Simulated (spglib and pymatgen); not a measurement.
Space group P-62m (No. 189); a = b = 7.200 Å, c = 4.405 Å, α = β = 90.00°, γ = 120.00°

```
atom  site  symmetry       x       y       z
----  ----  --------  ------  ------  ------
Ho      3f       m2m  0.0000  0.5739  0.0000
Mg      3g       m2m  0.7557  0.7557  0.5000
Ga      2d      -6..  0.3333  0.6667  0.5000
Ga      1a      -62m  0.0000  0.0000  0.0000
```

Task: Describe the stacking of atomic layers parallel to (110) and the surface mesh of an ideal cut.

Result: Surface mesh 4.405 Å × 12.471 Å, angle 90.0°, area 54.93 Å². The stacking repeats (up to a lateral shift) every 3.600 Å. Layers (atoms within 0.1 Å grouped), per mesh:

| layer | height (Å) | atoms | gap to next (Å) |
|---|---|---|---|
| 1 | 0.00 | Ho | 0.53 |
| 2 | 0.53 | Ga3 | 0.88 |
| 3 | 1.41 | Mg2 | 0.96 |
| 4 | 2.37 | Mg | 0.23 |
| 5 | 2.60 | Ho2 | 1.00 |

Coordinates from mp-1205995 of the Materials Project (computed, not measured). Worked out with spglib and pymatgen to 0.01 Å.
